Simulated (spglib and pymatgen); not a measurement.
## HoMg2: a form to analyse

```yaml
crystal:
  lattice:
    - [5.20321, 0.00000, 0.00000]
    - [-2.60160, 4.50611, 0.00000]
    - [0.00000, 0.00000, 3.25480]
  atoms:
    - { symbol: Ho, position: [0.00000, 0.00000, 0.50000] }
    - { symbol: Mg, position: [0.66667, 0.33333, 0.00000] }
    - { symbol: Mg, position: [0.33333, 0.66667, 0.00000] }
```

Task: Compute the reciprocal basis b1, b2, b3 (a_i·b_j = 2π δ_ij).

Result: rows in 1/Å:
```
1.2076  0.6972  0.0000
0.0000  1.3944  0.0000
0.0000  0.0000  1.9304
```

Zone volume 3.250 Å⁻³.

Task: Reduce the Γ-centred 5×5×7 Monkhorst–Pack mesh by symmetry and time reversal: how many points are left?

Result: 20 of 175.

Task: Which high-symmetry points and path would a band plot use?

Result: One answer among several that fit: the path of Hinuma et al. (seekpath, lattice type hP2): Γ–M, M–K, K–Γ, Γ–A, A–L, L–H, H–A, L–M, H–K.

```json
[
 {"point": "Γ", "k1": "0.0000", "k2": "0.0000", "k3": "0.0000"},
 {"point": "M", "k1": "0.5000", "k2": "0.0000", "k3": "0.0000"},
 {"point": "K", "k1": "0.3333", "k2": "0.3333", "k3": "0.0000"},
 {"point": "A", "k1": "0.0000", "k2": "0.0000", "k3": "0.5000"},
 {"point": "L", "k1": "0.5000", "k2": "0.0000", "k3": "0.5000"},
 {"point": "H", "k1": "0.3333", "k2": "0.3333", "k3": "0.5000"}
]
```

Coordinates from mp-1184881 of the Materials Project (computed, not measured). By spglib and pymatgen, symprec 0.01 Å.
